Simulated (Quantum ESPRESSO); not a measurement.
**Input and output of a self-consistent single point for Sb (R-3m, 2 atoms in the cell) (Quantum ESPRESSO)**

Level of theory: PBE, PSlibrary PAW (PBE) pseudopotentials (plane waves; Quantum ESPRESSO).

The input file:

```fortran
&control
   calculation = 'scf',
   prefix = 'scf',
   outdir = './out',
   pseudo_dir = './',
   tprnfor = .true.,
   tstress = .true.,
/
&system
   ibrav = 0,
   nat = 2,
   ntyp = 1,
   ecutwfc = 30,
   ecutrho = 180,
   occupations = 'smearing',
   smearing = 'fermi-dirac',
   degauss = 0.0073499,
/
&electrons
   conv_thr = 1.0d-10,
   mixing_beta = 0.7,
/
ATOMIC_SPECIES
Sb   121.7600  Sb.pbe-n-kjpaw_psl.1.0.0.UPF
ATOMIC_POSITIONS crystal
Sb    0.23350000    0.23350000    0.23350000
Sb    0.76650000    0.76650000    0.76650000
K_POINTS automatic
8 8 8  0 0 0
CELL_PARAMETERS angstrom
   3.89204504    -2.11944215     0.00000003
   3.89204504     2.11944215     0.00000003
   2.73788699     0.00000000     3.48482775
```

Log, with long lists cut:

```
     file Sb.pbe-n-kjpaw_psl.1.0.0.UPF: wavefunction(s)  5S renormalized
     Message from routine setup:
     using ibrav=0 with symmetry is DISCOURAGED, use correct ibrav instead
     G-vector sticks info
     --------------------
     sticks:   dense  smooth     PW     G-vecs:    dense   smooth      PW
     Sum         843     561    187                15869     8599    1633

     bravais-lattice index     =            0
     lattice parameter (alat)  =       8.3747  a.u.
     unit-cell volume          =     387.9782 (a.u.)^3
     number of atoms/cell      =            2
     number of atomic types    =            1
     number of electrons       =        10.00
     number of Kohn-Sham states=            9
     kinetic-energy cutoff     =      30.0000  Ry
     charge density cutoff     =     180.0000  Ry
     scf convergence threshold =      1.0E-10
     mixing beta               =       0.7000
     number of iterations used =            8  plain     mixing
     Exchange-correlation= SLA  PW   PBX  PBC
                           (   1   4   3   4   0   0   0)

     crystal axes: (cart. coord. in units of alat)
               a(1) = (   0.878227  -0.478245   0.000000 )
               a(2) = (   0.878227   0.478245   0.000000 )
               a(3) = (   0.617795   0.000000   0.786339 )

     reciprocal axes: (cart. coord. in units 2 pi/alat)
               b(1) = (  0.569329 -1.045490 -0.447299 )
               b(2) = (  0.569329  1.045490 -0.447299 )
               b(3) = ( -0.000000  0.000000  1.271716 )

     ./Sb.pbe-n-kjpaw_psl.1.0.0.UPF
     Pseudo is Projector augmented-wave + core cor, Zval =  5.0
     Shape of augmentation charge: PSQ
     Using radial grid of 1243 points,  6 beta functions with:
     Q(r) pseudized with 0 coefficients

     atomic species   valence    mass     pseudopotential
     Sb                5.00   121.76000     Sb( 1.00)

      4 Sym. Ops., with inversion, found

   Cartesian axes

     site n.     atom                  positions (alat units)
         1        Sb     tau(   1) = (   0.5543869   0.0000000   0.1836102  )
         2        Sb     tau(   2) = (   1.8198610   0.0000000   0.6027291  )

     number of k points=   150  Fermi-Dirac smearing, width (Ry)=  0.0073

     Number of k-points >= 100: set verbosity='high' to print them.

     Dense  grid:    15869 G-vectors     FFT dimensions: (  36,  36,  36)

     Smooth grid:     8599 G-vectors     FFT dimensions: (  30,  30,  30)

     Initial potential from superposition of free atoms

     starting charge       9.9988, renormalised to      10.0000

     Self-consistent Calculation

     iteration #  1     ecut=    30.00 Ry     beta= 0.70
     Davidson diagonalization with overlap
     ethr =  1.00E-02,  avg # of iterations =  6.3

     Threshold (ethr) on eigenvalues was too large:
     Diagonalizing with lowered threshold

     Davidson diagonalization with overlap
     ethr =  7.61E-05,  avg # of iterations =  5.7

     total energy              =    -695.32321103 Ry
     estimated scf accuracy    <       0.00769921 Ry

     iteration #  2     ecut=    30.00 Ry     beta= 0.70
     Davidson diagonalization with overlap
     ethr =  7.70E-05,  avg # of iterations =  1.1

     total energy              =    -695.32331786 Ry
     estimated scf accuracy    <       0.00066066 Ry

     iteration #  3     ecut=    30.00 Ry     beta= 0.70
     Davidson diagonalization with overlap
     ethr =  6.61E-06,  avg # of iterations =  3.0

     total energy              =    -695.32334951 Ry
     estimated scf accuracy    <       0.00000178 Ry

   [... 2 blocks of this kind left out ...]

     iteration #  6     ecut=    30.00 Ry     beta= 0.70
     Davidson diagonalization with overlap
     ethr =  9.61E-10,  avg # of iterations =  2.0

     total energy              =    -695.32336399 Ry
     estimated scf accuracy    <          4.6E-09 Ry

     iteration #  7     ecut=    30.00 Ry     beta= 0.70
     Davidson diagonalization with overlap
     ethr =  4.60E-11,  avg # of iterations =  4.2

     End of self-consistent calculation

     Number of k-points >= 100: set verbosity='high' to print the bands.

     the Fermi energy is     7.4583 ev

!    total energy              =    -695.32336400 Ry
     estimated scf accuracy    <          4.0E-11 Ry
     smearing contrib. (-TS)   =      -0.00083308 Ry
     internal energy E=F+TS    =    -695.32253091 Ry

     The total energy is F=E-TS. E is the sum of the following terms:
     one-electron contribution =       9.36404518 Ry
     hartree contribution      =       0.83924332 Ry
     xc contribution           =     -24.49290532 Ry
     ewald contribution        =     -24.36701463 Ry
     one-center paw contrib.   =    -656.66589946 Ry

     convergence has been achieved in   7 iterations

     Forces acting on atoms (cartesian axes, Ry/au):

     atom    1 type  1   force =     0.01825409    0.00000000    0.00604585
     atom    2 type  1   force =    -0.01825409    0.00000000   -0.00604585

     Total force =     0.027194     Total SCF correction =     0.000001

          total   stress  (Ry/bohr**3)                   (kbar)     P=       59.47
   0.00036575   0.00000000  -0.00002023           53.80        0.00       -2.98
   0.00000000   0.00042686   0.00000000            0.00       62.79        0.00
  -0.00002023   0.00000000   0.00042016           -2.98        0.00       61.81

   JOB DONE.
```

The run converged in 7 iterations.

The starting cell has typed, rounded lattice constants, without a prior relaxation at this level. Its lattice was rescaled by a random factor within 2.5 % of one. With a pressure of about 6 GPa the cell is away from its equilibrium volume at this level.

Cost on one core of a shared machine: roughly 40 s.
